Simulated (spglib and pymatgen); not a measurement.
Space group P6₃/mmc (No. 194); a = 5.8875 Å, b = 5.8875 Å, c = 13.6191 Å, α = 90.00°, β = 90.00°, γ = 120.00°

```
atom  site  symmetry       x       y       z
----  ----  --------  ------  ------  ------
K       2c      -6m2  0.3333  0.6667  0.2500
V       6g     .2/m.  0.5000  0.5000  0.5000
V       4e       3m.  0.0000  0.0000  0.1490
V       2d      -6m2  0.6667  0.3333  0.2500
O       4f       3m.  0.6667  0.3333  0.0830
O       6h       mm2  0.2954  0.1477  0.2500
O      12k       .m.  0.1737  0.3475  0.0741
```

Primitive lattice vectors (Å):
```
 5.8875   0.0000   0.0000
-2.9437   5.0987   0.0000
 0.0000   0.0000  13.6191
```

Question: Compute the reciprocal basis b1, b2, b3 (a_i·b_j = 2π δ_ij).

Answer: rows in 1/Å:
```
1.0672  0.6162  0.0000
0.0000  1.2323  0.0000
0.0000  0.0000  0.4614
```

Zone volume 0.6067 Å⁻³.

Question: How many irreducible k-points remain of a Γ-centred 7×7×3 mesh, with time reversal?

Answer: 16 of 147.

Coordinates from mp-17353 of the Materials Project (computed, not measured). (spglib and pymatgen; tolerance 0.01 Å.)
